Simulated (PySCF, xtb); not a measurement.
C4H2O4, SMILES Oc1c(c(=O)c1=O)O.

GFN2-xTB run with xtb at its own geometry gives an orbital gap of 2.74 eV and a dipole moment of 6.14 D.

Coordinates come from a B3LYP-D3(BJ)/def2-SVP optimisation. Other conformers were not sampled.

Task: What does PBE/def2-TZVP in PySCF give? (The exact figures need the calculation; the answer reports its results.)

Result: gap 3.13 eV (levels -5.53 and -2.41 eV), dipole 5.96 D.
